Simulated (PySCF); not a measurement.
Gas-phase reaction: 3 CH3Cl + C3H4 (allene) ⇌ CH3CCl3 + C4H10 (n-butane)

Method: PySCF energies plus ideal-gas RRHO corrections (1 bar). † marks an energy on the PBE0/def2-TZVP geometry and frequencies; other levels use their own. MP2 freezes the core. 6-31G* has spherical d functions here. All species are closed-shell singlets. B3LYP is the form with VWN-RPA correlation. MP2 isn't extrapolated to the basis-set limit.

```tsv
level	ΔH°(298 K), kJ
B3LYP/6-31G*	?
BLYP/def2-TZVP†	-120
MP2/def2-SVP†	-276
PBE0/def2-TZVP	?
ωB97X-V/def2-TZVP†	-228
```

### Question
Fill in the missing entries.

### Answer

- B3LYP/6-31G*, ΔH°(298 K), kJ: -176
- PBE0/def2-TZVP, ΔH°(298 K), kJ: -213
